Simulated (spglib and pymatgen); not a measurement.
An unreduced description of a crystal follows.

```
CELL_PARAMETERS angstrom
      4.29417     0.64432    11.54300
     -0.34941     9.22482   -10.80880
     -5.86487     8.25804   -11.45560
ATOMIC_POSITIONS crystal
  O  0.78648 0.46672 0.12277
  O  0.66818 0.43192 0.74277
  O  0.98768 0.23632 0.23687
  O  0.81808 0.03952 0.04997
  O  0.33038 0.14812 0.56937
  O  0.02428 0.34832 0.98387
  O  0.39988 0.11222 0.38367
  O  0.70728 0.99462 0.19107
  O  0.77678 0.44832 0.51577
  O  0.43898 0.49332 0.01357
  O  0.11948 0.33972 0.86867
  O  0.08288 0.80692 0.54247
  O  0.53018 0.35812 0.85937
  O  0.01748 0.39402 0.60187
  O  0.57698 0.05792 0.40617
  O  0.10678 0.07432 0.60037
  O  0.00038 0.01292 0.99397
  O  0.08968 0.51162 0.17407
  O  0.04148 0.69932 0.15007
  O  0.28908 0.57112 0.02097
  O  0.32068 0.93512 0.15697
  O  0.38428 0.26992 0.70327
  O  0.72288 0.16652 0.54187
  O  0.06568 0.15792 0.67427
  Rb 0.33538 0.66262 0.61617
  Rb 0.77178 0.85022 0.55257
  Rb 0.45938 0.65602 0.24677
  Rb 0.64778 0.84362 0.93517
  S  0.54978 0.19622 0.35237
  S  0.97298 0.31002 0.73857
  S  0.13418 0.23322 0.39977
  S  0.55738 0.27302 0.85997
  V  0.09098 0.02202 0.91567
  V  0.20998 0.48422 0.95347
  V  0.89718 0.10322 0.14067
  V  0.01618 0.40302 0.34087
```

### Question
What is the symmetry of this crystal? Give space group, standard cell and sites.

### Answer
Orthorhombic, point group 222, Pearson symbol oP36; the primitive cell holds 36 atoms. Sites, in one of the equivalent choices of origin:

Space group P2₁2₁2₁ (No. 19); a = 5.6368 Å, b = 9.0403 Å, c = 10.9692 Å, α = β = γ = 90.00°

| atom | site | symmetry | x | y | z |
|---|---|---|---|---|---|
| Rb | 4a | 1 | 0.4967 | 0.3120 | 0.3438 |
| V | 4a | 1 | 0.0406 | 0.6531 | 0.4405 |
| S | 4a | 1 | 0.0185 | 0.0422 | 0.2884 |
| O | 4a | 1 | 0.1997 | 0.0949 | 0.1912 |
| O | 4a | 1 | 0.2095 | 0.5839 | 0.2807 |
| O | 4a | 1 | 0.4478 | 0.5013 | 0.0158 |
| O | 4a | 1 | 0.0349 | 0.8824 | 0.3017 |
| O | 4a | 1 | 0.6755 | 0.2414 | 0.0207 |
| O | 4a | 1 | 0.0451 | 0.1267 | 0.4001 |

The structure is the DFT-relaxed one (GGA, GGA+U or r2SCAN) of Materials Project entry mp-642398. (spglib and pymatgen; tolerance 0.01 Å.)
